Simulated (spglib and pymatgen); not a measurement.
**Sr2CuTeO6: one structure**

This cell was written in a non-standard basis with a shifted origin.

```cif
data_CuO6Sr2Te
_chemical_formula_sum 'Cu1 O6 Sr2 Te1'
_space_group_name_H-M_alt 'P 1'
_space_group_IT_number 1
_cell_length_a 5.83564
_cell_length_b 8.74299
_cell_length_c 5.46713
_cell_angle_alpha 90.000
_cell_angle_beta 117.932
_cell_angle_gamma 41.487
loop_
_space_group_symop_operation_xyz
  'x, y, z'
loop_
_atom_site_label
_atom_site_type_symbol
_atom_site_fract_x
_atom_site_fract_y
_atom_site_fract_z
_atom_site_occupancy
Cu1 Cu 0.72177 0.35025 0.05540 1
O1 O 0.33311 0.54458 0.17023 1
O2 O 0.10345 0.65941 0.55191 1
O3 O 0.11043 0.15592 0.94057 1
O4 O 0.34009 0.04109 0.55889 1
O5 O 0.72177 0.62744 0.05540 1
O6 O 0.72177 0.07306 0.05540 1
Sr1 Sr 0.72177 0.10025 0.55540 1
Sr2 Sr 0.72177 0.60025 0.55540 1
Te1 Te 0.72177 0.85025 0.05540 1
```

### Question
Determine the space group and list the independent atoms.

### Answer
Tetragonal, point group 4/m, Pearson symbol tI20; the primitive cell holds 10 atoms. Sites, in one of the equivalent choices of origin:

Space group I4/m (No. 87); a = 5.467 Å, b = 5.467 Å, c = 8.743 Å, α = 90.00°, β = 90.00°, γ = 90.00°

```json
[
 {"atom": "Sr", "site": "4d", "symmetry": "-4..", "x": "0.0000", "y": "0.5000", "z": "0.2500"},
 {"atom": "Cu", "site": "2a", "symmetry": "4/m..", "x": "0.0000", "y": "0.0000", "z": "0.0000"},
 {"atom": "Te", "site": "2b", "symmetry": "4/m..", "x": "0.0000", "y": "0.0000", "z": "0.5000"},
 {"atom": "O", "site": "8h", "symmetry": "m..", "x": "0.1943", "y": "0.3092", "z": "0.0000"},
 {"atom": "O", "site": "4e", "symmetry": "4..", "x": "0.0000", "y": "0.0000", "z": "0.2772"}
]
```

Structure: Materials Project mp-6252, relaxed with DFT. By spglib and pymatgen, symprec 0.01 Å.
